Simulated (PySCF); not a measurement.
C2HO2, doublet, at a GFN2-xTB geometry; BLYP/6-31G** (PySCF).

Here is a job for PySCF.
```python
from pyscf import gto, scf, dft

mol = gto.M(
    atom='''
C     0.30015245    0.57654307   -0.00320973
C    -0.04616333   -0.74099440    0.01074143
O     0.81661887    1.61515168   -0.00946412
O    -1.12307586   -1.33031135   -0.00098104
H     0.92772123   -1.29201474    0.03837103
''',
    basis='6-31g**',
    spin=1,
    verbose=4,
)

mf = dft.UKS(mol)
mf.xc = 'blyp'
mf.grids.level = 0
mf.kernel()
mf.analyze()
```

Output, abridged:

```
PySCF version 2.14.0

[INPUT] verbose = 4
[INPUT] num. atoms = 5
[INPUT] num. electrons = 29
[INPUT] charge = 0
[INPUT] spin (= nelec alpha-beta = 2S) = 1
[INPUT] symmetry False subgroup None
[INPUT] Mole.unit = angstrom
[INPUT] Symbol           X                Y                Z      unit          X                Y                Z       unit  Magmom
[...]
nuclear repulsion = 94.9375963020027
number of shells = 27
number of NR pGTOs = 115
number of NR cGTOs = 61
basis = 6-31g**
ecp = {}

******** <class 'pyscf.dft.uks.UKS'> ********
method = UKS
initial guess = minao
damping factor = 0
level_shift factor = 0
DIIS = <class 'pyscf.scf.diis.CDIIS'>
diis_start_cycle = 1
diis_space = 8
diis_damp = 0
SCF conv_tol = 1e-09
SCF conv_tol_grad = None
SCF max_cycles = 50
direct_scf = True
direct_scf_tol = 1e-13
number electrons alpha = 15  beta = 14
XC library pyscf.dft.libxc version 7.1.2
    S. Lehtola, C. Steigemann, M. J. T. Oliveira, and M. A. L. Marques,  SoftwareX 7, 1–5 (2018)
XC functionals = blyp
    A. D. Becke,  Phys. Rev. A 38, 3098 (1988)
    C. Lee, W. Yang, and R. G. Parr,  Phys. Rev. B 37, 785 (1988)
    B. Miehlich, A. Savin, H. Stoll, and H. Preuss,  Chem. Phys. Lett. 157, 200 (1989)
radial grids:
    Treutler-Ahlrichs [JCP 102, 346 (1995); DOI:10.1063/1.469408] (M4) radial grids

becke partition: Becke, JCP 88, 2547 (1988); DOI:10.1063/1.454033
pruning grids: <function nwchem_prune>
grids dens level: 0
symmetrized grids: False
atomic radii adjust function: <function treutler_atomic_radii_adjust>
small_rho_cutoff = 0
Set gradient conv threshold to 3.16228e-05
tot grids = 4968
init E= -227.797588614343

cycle= 1 E= -226.91908123336  delta_E= 0.879  |g|= 0.79  |ddm|=  1.9
cycle= 2 E= -222.736109532516  delta_E= 4.18  |g|= 2.53  |ddm|= 3.21
cycle= 3 E= -226.645814909492  delta_E= -3.91  |g|= 1.07  |ddm|= 3.09
cycle= 4 E= -227.149251016043  delta_E= -0.503  |g|= 0.258  |ddm|= 0.993
cycle= 5 E= -227.17250955228  delta_E= -0.0233  |g|= 0.0923  |ddm|= 0.261
cycle= 6 E= -227.176543046545  delta_E= -0.00403  |g|= 0.0382  |ddm|= 0.136
cycle= 7 E= -227.177200742122  delta_E= -0.000658  |g|= 0.0117  |ddm|= 0.0401
cycle= 8 E= -227.177276508999  delta_E= -7.58e-05  |g|= 0.003  |ddm|= 0.0154
cycle= 9 E= -227.177281246083  delta_E= -4.74e-06  |g|= 0.00108  |ddm|= 0.00398
cycle= 10 E= -227.177281766398  delta_E= -5.2e-07  |g|= 0.000569  |ddm|= 0.00172
cycle= 11 E= -227.177281921477  delta_E= -1.55e-07  |g|= 0.000159  |ddm|= 0.000634
[...]
converged SCF energy = -227.177281932498  <S^2> = 0.7525034  2S+1 = 2.0025018
Total Energy =                        -227.177281932497948
[...]
spin_pop of  0 C 3dxz      0.00007
spin_pop of  0 C 3dx2-y2   -0.00003
spin_pop of  1 C 1s       -0.00000
spin_pop of  1 C 2s       -0.00027
spin_pop of  1 C 3s       -0.00010
spin_pop of  1 C 2px      -0.00187
spin_pop of  1 C 2py      -0.00734
spin_pop of  1 C 2pz       0.10201
spin_pop of  1 C 3px      -0.00021
spin_pop of  1 C 3py      -0.00029
spin_pop of  1 C 3pz       0.00067
spin_pop of  1 C 3dxy     -0.00006
spin_pop of  1 C 3dyz      0.00146
spin_pop of  1 C 3dz^2    -0.00016
spin_pop of  1 C 3dxz      0.00090
spin_pop of  1 C 3dx2-y2   -0.00007
spin_pop of  2 O 1s       -0.00000
spin_pop of  2 O 2s        0.00276
spin_pop of  2 O 3s       -0.00000
spin_pop of  2 O 2px       0.00032
spin_pop of  2 O 2py      -0.00217
spin_pop of  2 O 2pz       0.21203
spin_pop of  2 O 3px       0.00015
spin_pop of  2 O 3py       0.00012
spin_pop of  2 O 3pz       0.00175
spin_pop of  2 O 3dxy     -0.00005
spin_pop of  2 O 3dyz     -0.00013
spin_pop of  2 O 3dz^2     0.00001
spin_pop of  2 O 3dxz     -0.00003
spin_pop of  2 O 3dx2-y2   -0.00006
spin_pop of  3 O 1s       -0.00000
spin_pop of  3 O 2s        0.00476
spin_pop of  3 O 3s       -0.00017
spin_pop of  3 O 2px       0.00263
spin_pop of  3 O 2py       0.00232
spin_pop of  3 O 2pz       0.39052
spin_pop of  3 O 3px       0.00005
spin_pop of  3 O 3py      -0.00002
spin_pop of  3 O 3pz       0.00129
spin_pop of  3 O 3dxy     -0.00001
spin_pop of  3 O 3dyz      0.00003
spin_pop of  3 O 3dz^2     0.00007
spin_pop of  3 O 3dxz      0.00022
spin_pop of  3 O 3dx2-y2   -0.00001
spin_pop of  4 H 1s       -0.00892
spin_pop of  4 H 2s       -0.00005
spin_pop of  4 H 2px      -0.00001
spin_pop of  4 H 2py       0.00000
spin_pop of  4 H 2pz       0.00010
 ** Mulliken Spin Density (per atom)  **
spin density of  0 C =      0.29778
spin density of  1 C =      0.09467
spin density of  2 O =      0.21472
spin density of  3 O =      0.40171
spin density of  4 H =     -0.00888
 ** Mulliken pop alpha/beta on meta-lowdin orthogonal AOs **
 ** Mulliken pop       alpha | beta **
In total            15.00000 | 14.00000
 ** Mulliken atomic charges   ( Nelec_alpha | Nelec_beta ) **
charge of  0C =      0.33738  (     2.98020      2.68242 )
charge of  1C =      0.07560  (     3.00954      2.91487 )
charge of  2O =     -0.16376  (     4.18924      3.97452 )
charge of  3O =     -0.36209  (     4.38190      3.98019 )
charge of  4H =      0.11288  (     0.43912      0.44800 )
Dipole moment(X, Y, Z, Debye):  1.80939,  0.87866,  0.02154
```
